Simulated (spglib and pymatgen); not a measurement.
Film: Ba2SmSbO6, Fm-3m (No. 225), a = b = c = 8.6233 Å, α = β = γ = 90.00°.

Substrate: GaAs, F-43m (No. 216), a = b = c = 5.7502 Å, α = β = γ = 90.00°; face (110).

**Question.** Find a small coincidence cell for low-index faces of Ba2SmSbO6 on GaAs (110), and its misfit.

**Answer.** One answer among several that fit: lattice matching after Zur and McGill, cells up to 250 Å², about 3 % in length and 1 % in angle, strain as put on the film; geometry alone, chemistry at the interface ignored.

| film face | film meshes | substrate meshes | area (Å²) | side 1 (Å) | side 2 (Å) | angle (°) | strain 1 (%) | strain 2 (%) |
|---|---|---|---|---|---|---|---|---|
| (001) | none | – | – | – | – | – | – | – |
| (110) | 4 | 9 | 210.4 | 12.20 | 17.25 | 90.0 | +0.0 | +0.0 |
| (111) | none | – | – | – | – | – | – | – |
| (211) | none | – | – | – | – | – | – | – |

GaAs: Coordinates from mp-2534 of the Materials Project (computed, not measured).

Structure: Materials Project mp-6037, relaxed with DFT. (spglib and pymatgen; tolerance 0.01 Å.)
